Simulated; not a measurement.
Job for the program: R-B3LYP/def2-TZVPPD on PH3 (SMILES P) with ghost functions, monomers drawn apart or pushed together. Files ending in .json are basis or fitting sets from the Basis Set Exchange.

Input for the program:
```yaml
crystal:
  periodic: [false, false, false]
  atoms:
    - {symbol: P, position_ang: [0.19085947, 0.82463469, 0.77256673]}
    - {symbol: H, position_ang: [0.84383942, 0.36110387, -0.40095444]}
    - {symbol: H, position_ang: [1.36085835, 0.73694980, 1.56700516]}
    - {symbol: H, position_ang: [-0.26349255, -0.46666634, 1.13829354]}
basis:
  gaussian:
    orbitals: def2-TZVPPD.json
    ghost_atoms:
      - {symbol: C, position_ang: [-0.98323545, 0.69119413, 5.58476409]}
      - {symbol: C, position_ang: [-0.23119276, -0.36507366, 5.67975074]}
      - {symbol: C, position_ang: [0.52381583, -1.42024572, 5.76003367]}
      - {symbol: H, position_ang: [-2.03813870, 0.61244598, 5.34898153]}
      - {symbol: H, position_ang: [-0.57937871, 1.68578116, 5.73415264]}
      - {symbol: H, position_ang: [0.66299251, -1.94504214, 6.69814728]}
      - {symbol: H, position_ang: [1.03912276, -1.80787845, 4.88853445]}
hamiltonian:
  xc: {name: B3LYP}
scf: {lower_state_search: off}
```

**Question.** Predict the final total energy.

**Answer.** -343.1778 hartree.
